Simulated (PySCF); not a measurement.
Gas-phase reaction: trisilylamine + 2 SiH₂ = H₂SiNH + 2 Si₂H₅

Energies from PySCF, thermal terms from the rigid-rotor harmonic-oscillator model, ideal gas at 1 bar. † marks an energy on the PBE0/def2-TZVP geometry and frequencies. MP2 freezes the core. Open shells (unrestricted): Si₂H₅ (multiplicity 2); the rest are closed-shell singlets. H₂SiNH, Si₂H₅: computed as isolated molecules; such fragments, hydroxides, amides, oligomers or adducts are transient or little studied in the gas. MP2 isn't extrapolated to the basis-set limit.

r2SCAN/def2-TZVP† gives ΔH°(298 K) = 84 kJ.

What do MP2/def2-TZVPP†, M06-2X/def2-TZVP†, LDA/def2-TZVP† give?

MP2/def2-TZVPP†: 154 kJ; M06-2X/def2-TZVP†: 183 kJ; LDA/def2-TZVP†: 109 kJ. For scale, ΔH°(298 K) is 84 kJ at this level, 192 kJ at ωB97M-V/def2-TZVP†, and runs from 78 to 192 kJ over the 17 levels computed.
